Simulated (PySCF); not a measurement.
# H4AlN2, SMILES `[NH2][Al][NH2]` (charge 0, multiplicity 2)

Level of theory: ωB97X-D3(BJ)/def2-TZVP // PBE0-D3(BJ)/def2-TZVP run with PySCF.

```
Property                                              Value
-----------------------------  ----------------------------
highest occupied spin orbital                      -7.60 eV
dipole moment                                        0.85 D
total energy                                    -9645.97 eV
cost                           very roughly 70 core-seconds
```

```xyz
7

N     -1.4870    -0.1426     0.5629
Al     0.0342    -0.9261     0.0844
N      1.4896     0.0734    -0.1153
H     -1.6097     0.8430     0.7378
H     -2.3560    -0.6318     0.6977
H      1.5389     1.0716     0.0194
H      2.3900    -0.2876    -0.3831
```
Charge 0, spin multiplicity 2.
